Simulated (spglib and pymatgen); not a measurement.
A powder of YSnRh is hexagonal.

Simulated powder pattern, Fe Kα, λ = 1.93735 Å (kinematic, ideal powder, no thermal factors, no anomalous dispersion; the 18 strongest lines at most, above 1 %, up to 2θ = 90°):

```json
[
 {"2θ (°)": "29.59", "I/Imax (%)": "6.3"},
 {"2θ (°)": "29.64", "I/Imax (%)": "7.9"},
 {"2θ (°)": "42.38", "I/Imax (%)": "100"},
 {"2θ (°)": "45.91", "I/Imax (%)": "51"},
 {"2θ (°)": "45.95", "I/Imax (%)": "94"},
 {"2θ (°)": "52.49", "I/Imax (%)": "52"},
 {"2θ (°)": "55.61", "I/Imax (%)": "42"},
 {"2θ (°)": "61.45", "I/Imax (%)": "4.0"},
 {"2θ (°)": "61.54", "I/Imax (%)": "25"},
 {"2θ (°)": "64.22", "I/Imax (%)": "8.4"},
 {"2θ (°)": "69.66", "I/Imax (%)": "3.9"},
 {"2θ (°)": "72.27", "I/Imax (%)": "5.0"},
 {"2θ (°)": "72.29", "I/Imax (%)": "6.5"},
 {"2θ (°)": "79.97", "I/Imax (%)": "4.5"},
 {"2θ (°)": "80.08", "I/Imax (%)": "21"},
 {"2θ (°)": "84.99", "I/Imax (%)": "7.8"},
 {"2θ (°)": "85.10", "I/Imax (%)": "28"},
 {"2θ (°)": "87.52", "I/Imax (%)": "41"}
]
```

### Question
Index the lines and give the lattice centring and cell parameters.

### Answer
Centring P, a = 7.588 Å, b = 7.588 Å, c = 3.787 Å, α = 90.00°, β = 90.00°, γ = 120.00°. Lines: 29.59° (1 1 -2 0), 29.64° (0001), 42.38° (1 1 -2 1), 45.91° (2 1 -3 0), 45.95° (2 0 -2 1), 52.49° (3 0 -3 0), 55.61° (2 1 -3 1), 61.45° (3 0 -3 1), 61.54° (0002), 64.22° (3 1 -4 0), 69.66° (2 2 -4 1), 72.27° (4 0 -4 0), 72.29° (3 1 -4 1), 79.97° (3 2 -5 0), 80.08° (2 1 -3 2), 84.99° (4 1 -5 0), 85.10° (3 0 -3 2), 87.52° (3 2 -5 1). The structure behind the pattern has space group P-62m (No. 189); the lines alone need not fix it.

The structure is the DFT-relaxed one (GGA, GGA+U or r2SCAN) of Materials Project entry mp-1078827. Worked out with spglib and pymatgen to 0.01 Å.
